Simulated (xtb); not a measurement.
GeH8N2Si, SMILES N[SiH2][NH][GeH3]. All values are semi-empirical tight-binding results from xtb (GFN2-xTB unless named), good for trends rather than for accurate numbers. Coordinates come from a GFN2-xTB optimisation. This is a generated structure with no PubChem entry under its InChIKey; it may be hypothetical. Other conformers were not sampled.

For metal compounds this method's bond lengths and energies can be far off.

Computed properties:
```yaml
orbital_gap: 5.82 eV
zero_point_energy: 49.5 kcal/mol
G − E(el) at 298.15 K (modified RRHO): 29.1 kcal/mol
```
